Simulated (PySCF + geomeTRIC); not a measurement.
Species: C3H5O, SMILES `C=CC=[OH+]` (C–C–C–O torsion 180°) (charge 1, multiplicity 1).

**Question.** Give a relaxed geometry from PySCF + geomeTRIC with TPSSh-D3(BJ)/def2-TZVP.

**Answer.** Several could match; the one computed here: the end point of this relaxation, one of several conformers (outside a Z-matrix the atoms follow the SMILES, hydrogens last).
Cartesian coordinates (Å) in one orientation:
```xyz
9

C     -1.539    -0.130    -0.116
C     -0.374     0.548     0.022
C      0.821    -0.193     0.057
O      1.944     0.415     0.186
H     -2.491     0.387    -0.149
H     -1.562    -1.212    -0.197
H     -0.326     1.628     0.105
H      0.815    -1.281    -0.024
H      2.720    -0.177     0.201
```
